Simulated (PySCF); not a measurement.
Cl₈Si₃. Atoms are numbered in the order given.

```xyz
11

Cl     1.9268     1.6805    -1.5400
Si     1.9384     0.0000    -0.3479
Cl     1.9268    -1.6805    -1.5400
Cl     3.6125     0.0000     0.8487
Si     0.0000     0.0000     0.9496
Cl     0.0000    -1.7028     2.1268
Cl     0.0000     1.7028     2.1268
Si    -1.9384     0.0000    -0.3479
Cl    -1.9268     1.6805    -1.5400
Cl    -3.6125     0.0000     0.8487
Cl    -1.9268    -1.6805    -1.5400
```
Charge 0, spin multiplicity 1.

Geometry optimised at B3LYP-D3(BJ)/def2-SVP. Other conformers were not sampled.

These are PBE0/pcSseg-1 (PySCF) values and carry that method's errors.

GIAO shieldings, no solvent; atoms listed in one row are averaged. δ = σ(ref) − σ: ³⁵Cl against HCl (σ = 945.9 ppm); ²⁹Si against TMS (σ = 352.7 ppm), references at their B3LYP-D3(BJ)/def2-TZVP geometries, non-relativistic (without spin–orbit terms, shifts of atoms bonded to Cl or Br come out too high).

Computed chemical shifts:
| nucleus | atoms | count | δ (ppm) |
|---|---|---|---|
| ³⁵Cl | Cl11, Cl9, Cl3, Cl1 | 4 | 175.8 |
| ³⁵Cl | Cl10, Cl4 | 2 | 152.1 |
| ³⁵Cl | Cl6, Cl7 | 2 | 55.7 |
| ²⁹Si | Si2, Si8 | 2 | 30.2 |
| ²⁹Si | Si5 | 1 | 14.2 |
